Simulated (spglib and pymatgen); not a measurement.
```
CELL_PARAMETERS angstrom
      0.00000     4.48935     4.48935
      4.48935     0.00000     4.48935
      4.48935     4.48935     0.00000
ATOMIC_POSITIONS crystal
  Al 0.12500 0.62500 0.62500
  Al 0.62500 0.62500 0.12500
  Al 0.62500 0.12500 0.62500
  Al 0.62500 0.62500 0.62500
  H  0.30509 0.30509 0.69491
  H  0.55509 0.55509 0.94491
  H  0.69491 0.69491 0.30509
  H  0.94491 0.94491 0.55509
  H  0.69491 0.30509 0.30509
  H  0.94491 0.55509 0.55509
  H  0.30509 0.69491 0.69491
  H  0.55509 0.94491 0.94491
  H  0.30509 0.69491 0.30509
  H  0.55509 0.94491 0.55509
  H  0.69491 0.30509 0.69491
  H  0.94491 0.55509 0.94491
```

**Question.** Write the same structure as an XYZ file.

**Answer.** 
```xyz
16
Lattice="0.0000 4.4893 4.4893 4.4893 0.0000 4.4893 4.4893 4.4893 0.0000" Properties=species:S:1:pos:R:3 pbc="T T T"
Al     5.6117     3.3670     3.3670
Al     3.3670     3.3670     5.6117
Al     3.3670     5.6117     3.3670
Al     5.6117     5.6117     5.6117
H      4.4893     4.4893     2.7393
H      6.7340     6.7340     4.9840
H      4.4893     4.4893     6.2394
H      6.7340     6.7340     8.4841
H      2.7393     4.4894     4.4894
H      4.9840     6.7340     6.7340
H      6.2394     4.4893     4.4893
H      8.4841     6.7340     6.7340
H      4.4894     2.7393     4.4894
H      6.7340     4.9840     6.7340
H      4.4893     6.2394     4.4894
H      6.7340     8.4841     6.7340
```

Structure: Materials Project mp-1106356, relaxed with DFT. Analysis: spglib and pymatgen, 0.01 Å.
